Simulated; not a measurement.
The band gap in a series of structures.

Cell A: Si (Pm-3n), 46 atoms in the cell; this is a structure built by hand that this text hasn't matched to a measured one, k-point mesh 4×4×4 on the run's own vectors.
```yaml
crystal:
  lattice:
    - [10.23089, 0.00000, 0.00000]
    - [0.00000, 10.23089, 0.00000]
    - [0.00000, 0.00000, 10.23089]
  atoms:
    - { symbol: Si, position: [0.25000, 0.00000, 0.50000] }
    - { symbol: Si, position: [0.75000, 0.00000, 0.50000] }
    - { symbol: Si, position: [0.50000, 0.25000, 0.00000] }
    - { symbol: Si, position: [0.50000, 0.75000, 0.00000] }
    - { symbol: Si, position: [0.00000, 0.50000, 0.25000] }
    - { symbol: Si, position: [0.00000, 0.50000, 0.75000] }
    - { symbol: Si, position: [0.18368, 0.18368, 0.18368] }
    - { symbol: Si, position: [0.81632, 0.81632, 0.18368] }
    - { symbol: Si, position: [0.81632, 0.18368, 0.81632] }
    - { symbol: Si, position: [0.18368, 0.81632, 0.81632] }
    - { symbol: Si, position: [0.68368, 0.68368, 0.31632] }
    - { symbol: Si, position: [0.31632, 0.31632, 0.31632] }
    - { symbol: Si, position: [0.68368, 0.31632, 0.68368] }
    - { symbol: Si, position: [0.31632, 0.68368, 0.68368] }
    - { symbol: Si, position: [0.81632, 0.81632, 0.81632] }
    - { symbol: Si, position: [0.18368, 0.18368, 0.81632] }
    - { symbol: Si, position: [0.18368, 0.81632, 0.18368] }
    - { symbol: Si, position: [0.81632, 0.18368, 0.18368] }
    - { symbol: Si, position: [0.31632, 0.31632, 0.68368] }
    - { symbol: Si, position: [0.68368, 0.68368, 0.68368] }
    - { symbol: Si, position: [0.31632, 0.68368, 0.31632] }
    - { symbol: Si, position: [0.68368, 0.31632, 0.31632] }
    - { symbol: Si, position: [0.00000, 0.30783, 0.11719] }
    - { symbol: Si, position: [0.00000, 0.69217, 0.11719] }
    - { symbol: Si, position: [0.00000, 0.30783, 0.88281] }
    - { symbol: Si, position: [0.00000, 0.69217, 0.88281] }
    - { symbol: Si, position: [0.11719, 0.00000, 0.30783] }
    - { symbol: Si, position: [0.11719, 0.00000, 0.69217] }
    - { symbol: Si, position: [0.88281, 0.00000, 0.30783] }
    - { symbol: Si, position: [0.88281, 0.00000, 0.69217] }
    - { symbol: Si, position: [0.30783, 0.11719, 0.00000] }
    - { symbol: Si, position: [0.69217, 0.11719, 0.00000] }
    - { symbol: Si, position: [0.30783, 0.88281, 0.00000] }
    - { symbol: Si, position: [0.69217, 0.88281, 0.00000] }
    - { symbol: Si, position: [0.80783, 0.50000, 0.38281] }
    - { symbol: Si, position: [0.19217, 0.50000, 0.38281] }
    - { symbol: Si, position: [0.80783, 0.50000, 0.61719] }
    - { symbol: Si, position: [0.19217, 0.50000, 0.61719] }
    - { symbol: Si, position: [0.50000, 0.61719, 0.19217] }
    - { symbol: Si, position: [0.50000, 0.61719, 0.80783] }
    - { symbol: Si, position: [0.50000, 0.38281, 0.19217] }
    - { symbol: Si, position: [0.50000, 0.38281, 0.80783] }
    - { symbol: Si, position: [0.61719, 0.80783, 0.50000] }
    - { symbol: Si, position: [0.61719, 0.19217, 0.50000] }
    - { symbol: Si, position: [0.38281, 0.80783, 0.50000] }
    - { symbol: Si, position: [0.38281, 0.19217, 0.50000] }
```

Cell B: Si (I-43m), 23 atoms in the cell; this is a structure built by hand that this text hasn't matched to a measured one, k-point mesh 5×5×5 on the run's own vectors.
```yaml
crystal:
  lattice:
    - [-5.05236, 5.05236, 5.05236]
    - [5.05236, -5.05236, 5.05236]
    - [5.05236, 5.05236, -5.05236]
  atoms:
    - { symbol: Si, position: [0.00000, 0.00000, 0.72863] }
    - { symbol: Si, position: [0.55855, 0.00000, 0.72757] }
    - { symbol: Si, position: [0.00000, 0.55855, 0.72757] }
    - { symbol: Si, position: [0.27243, 0.27243, 0.83098] }
    - { symbol: Si, position: [0.72863, 0.00000, 0.00000] }
    - { symbol: Si, position: [0.72757, 0.00000, 0.55855] }
    - { symbol: Si, position: [0.72757, 0.55855, 0.00000] }
    - { symbol: Si, position: [0.83098, 0.27243, 0.27243] }
    - { symbol: Si, position: [0.00000, 0.72863, 0.00000] }
    - { symbol: Si, position: [0.55855, 0.72757, 0.00000] }
    - { symbol: Si, position: [0.00000, 0.72757, 0.55855] }
    - { symbol: Si, position: [0.27243, 0.83098, 0.27243] }
    - { symbol: Si, position: [0.00000, 0.00000, 0.00000] }
    - { symbol: Si, position: [0.27137, 0.27137, 0.27137] }
    - { symbol: Si, position: [0.25000, 0.75000, 0.50000] }
    - { symbol: Si, position: [0.50000, 0.25000, 0.75000] }
    - { symbol: Si, position: [0.75000, 0.50000, 0.25000] }
    - { symbol: Si, position: [0.50000, 0.75000, 0.25000] }
    - { symbol: Si, position: [0.75000, 0.25000, 0.50000] }
    - { symbol: Si, position: [0.25000, 0.50000, 0.75000] }
    - { symbol: Si, position: [0.44145, 0.16902, 0.44145] }
    - { symbol: Si, position: [0.44145, 0.44145, 0.16902] }
    - { symbol: Si, position: [0.16902, 0.44145, 0.44145] }
```

Plane-wave PAW calculations with the program, its PAW set soft_1, cutoff 500 eV. The structures are at rest with PBE; other levels are single points on them. Neutral cells; Fermi-Dirac smearing of at most 0.05 eV in the solids, energies taken to zero width. The lattices are those relaxed with PBE, so at other levels the solids can be strained. Larger cells are relaxed from a start prepared with the learned potential CHGNet, on a coarser mesh till forces fall under 0.03 eV/Å, which some starts already meet. The structures are the rest points that the relaxations reached, not proven lowest. A dispersion term ran beside these levels; it doesn't touch the electrons. Gaps are highest filled to lowest empty Kohn-Sham level on the run's k-point mesh, states of defects and surfaces included; edges off the mesh make the true gap smaller, and under 0.08 eV counts as none; a gap is called direct where the least direct separation is within 0.02 eV of it.

Question: What does r2SCAN give for the band gap of each cell (eV)?

Answer: 
```csv
cell,r2SCAN
A,1.46
B,1.57
```

With r2SCAN the value of B exceeds that of A by 0.11 eV.
